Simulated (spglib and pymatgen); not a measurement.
## Eu2Cd2As3: one structure

```cif
data_As12Cd8Eu8
_chemical_formula_sum 'Eu8 Cd8 As12'
_space_group_name_H-M_alt 'C2/m'
_space_group_IT_number 12
_space_group_name_Hall '-C 2y'
_cell_length_a 16.33402
_cell_length_b 4.47125
_cell_length_c 12.33840
_cell_angle_alpha 90.000
_cell_angle_beta 126.406
_cell_angle_gamma 90.000
loop_
_atom_site_label
_atom_site_type_symbol
_atom_site_symmetry_multiplicity
_atom_site_Wyckoff_symbol
_atom_site_fract_x
_atom_site_fract_y
_atom_site_fract_z
_atom_site_occupancy
Eu1 Eu 4 i 0.26926 0.00000 0.67099 1
Eu2 Eu 4 i 0.39418 0.00000 0.04763 1
Cd1 Cd 4 i 0.04650 0.00000 0.31488 1
Cd2 Cd 4 i 0.40808 0.00000 0.34164 1
As1 As 4 i 0.08245 0.00000 0.12010 1
As2 As 4 i 0.16240 0.00000 0.81900 1
As3 As 4 i 0.37119 0.00000 0.52768 1
```

Problem. List the strongest reflections for Fe Kα radiation (λ = 1.93735 Å).

Solution. Simulated powder pattern, Fe Kα, λ = 1.93735 Å (kinematic, ideal powder, no thermal factors, no anomalous dispersion; the 30 strongest lines at most, above 1 %, up to 2θ = 90°):

```json
[
 {"2θ (°)": "32.80", "I/Imax (%)": "69", "hkl": "(-3 1 1)"},
 {"2θ (°)": "34.03", "I/Imax (%)": "29", "hkl": "(003)"},
 {"2θ (°)": "34.28", "I/Imax (%)": "14", "hkl": "(400)"},
 {"2θ (°)": "36.06", "I/Imax (%)": "24", "hkl": "(310)"},
 {"2θ (°)": "37.37", "I/Imax (%)": "13", "hkl": "(-4 0 4)"},
 {"2θ (°)": "37.75", "I/Imax (%)": "62", "hkl": "(-3 1 3)"},
 {"2θ (°)": "38.28", "I/Imax (%)": "52", "hkl": "(112)"},
 {"2θ (°)": "41.85", "I/Imax (%)": "24", "hkl": "(-6 0 3)"},
 {"2θ (°)": "42.42", "I/Imax (%)": "97", "hkl": "(311)"},
 {"2θ (°)": "43.18", "I/Imax (%)": "15", "hkl": "(-5 1 2)"},
 {"2θ (°)": "44.43", "I/Imax (%)": "54", "hkl": "(-6 0 4)"},
 {"2θ (°)": "44.87", "I/Imax (%)": "100", "hkl": "(-3 1 4)"},
 {"2θ (°)": "46.18", "I/Imax (%)": "10", "hkl": "(-6 0 1)"},
 {"2θ (°)": "47.72", "I/Imax (%)": "16", "hkl": "(113)"},
 {"2θ (°)": "51.35", "I/Imax (%)": "74", "hkl": "(020)"},
 {"2θ (°)": "52.15", "I/Imax (%)": "16", "hkl": "(402)"},
 {"2θ (°)": "52.48", "I/Imax (%)": "13", "hkl": "(600)"},
 {"2θ (°)": "53.94", "I/Imax (%)": "36", "hkl": "(-3 1 5)"},
 {"2θ (°)": "56.87", "I/Imax (%)": "11", "hkl": "(-8 0 4)"},
 {"2θ (°)": "57.53", "I/Imax (%)": "29", "hkl": "(-7 1 2)"},
 {"2θ (°)": "61.56", "I/Imax (%)": "16", "hkl": "(-2 0 6)"},
 {"2θ (°)": "63.05", "I/Imax (%)": "11", "hkl": "(023)"},
 {"2θ (°)": "68.32", "I/Imax (%)": "12", "hkl": "(-6 2 3)"},
 {"2θ (°)": "70.21", "I/Imax (%)": "29", "hkl": "(-6 2 4)"},
 {"2θ (°)": "71.58", "I/Imax (%)": "16", "hkl": "(-9 1 3)"},
 {"2θ (°)": "72.59", "I/Imax (%)": "18", "hkl": "(314)"},
 {"2θ (°)": "76.22", "I/Imax (%)": "11", "hkl": "(422)"},
 {"2θ (°)": "84.22", "I/Imax (%)": "14", "hkl": "(-2 2 6)"},
 {"2θ (°)": "87.87", "I/Imax (%)": "18", "hkl": "(-9 1 8)"},
 {"2θ (°)": "88.48", "I/Imax (%)": "18", "hkl": "(910)"}
]
```

Structure: Materials Project mp-1104962, relaxed with DFT. Analysis: spglib and pymatgen, 0.01 Å.
